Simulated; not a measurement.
Molecule: Au3 (charge 0, doublet). The spin state was set by rule; other spins were not relaxed. SMILES: [Au][Au][Au]
Geometry from a B3LYP-D3(BJ)/def2-TZVP optimisation:
```
Au
Au 1 2.6006
Au 1 2.6006 2 129.49
```
Charge 0, spin multiplicity 2.

### Question
Give the harmonic wavenumbers at B3LYP-D3(BJ)/def2-TZVP (finite differences of forces, unscaled).

### Answer
18, 122, 160 cm⁻¹. Zero-point energy 0.4 kcal/mol.
